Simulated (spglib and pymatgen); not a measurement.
**Dy2(B2Rh3)3: one structure**

A powder of Dy$_{2}$(B$_{2}$Rh$_{3}$)$_{3}$ is hexagonal.

Simulated powder pattern, Cu Kα, λ = 1.54184 Å (kinematic, ideal powder, no thermal factors, no anomalous dispersion; the 18 strongest lines at most, above 1 %, up to 2θ = 90°):

```csv
2θ (°),I/Imax (%)
20.84,6.0
27.94,21
31.48,15
36.71,38
37.32,100
38.64,9.2
43.12,5.7
45.63,26
49.60,29
54.80,6.7
60.35,17
66.90,7.8
67.30,18
76.19,6.4
78.07,13
79.19,7.9
79.56,11
88.05,5.4
```

**Question.** Assign Miller indices and find the cell.

**Answer.** Centring P, a = b = 5.565 Å, c = 8.526 Å, α = β = 90.00°, γ = 120.00°. Lines: 20.84° (0002), 27.94° (1 0 -1 2), 31.48° (0003), 36.71° (1 0 -1 3), 37.32° (2 0 -2 0), 38.64° (1 1 -2 2), 43.12° (2 0 -2 2), 45.63° (1 1 -2 3), 49.60° (2 0 -2 3), 54.80° (2 1 -3 2), 60.35° (2 1 -3 3), 66.90° (3 0 -3 3), 67.30° (2 2 -4 0), 76.19° (2 2 -4 3), 78.07° (2 0 -2 6), 79.19° (3 1 -4 3), 79.56° (4 0 -4 0), 88.05° (4 0 -4 3). The structure behind the pattern has space group P6/mmm (No. 191); the lines alone need not fix it.

Structure: Materials Project mp-1225361, relaxed with DFT. Worked out with spglib and pymatgen to 0.01 Å.
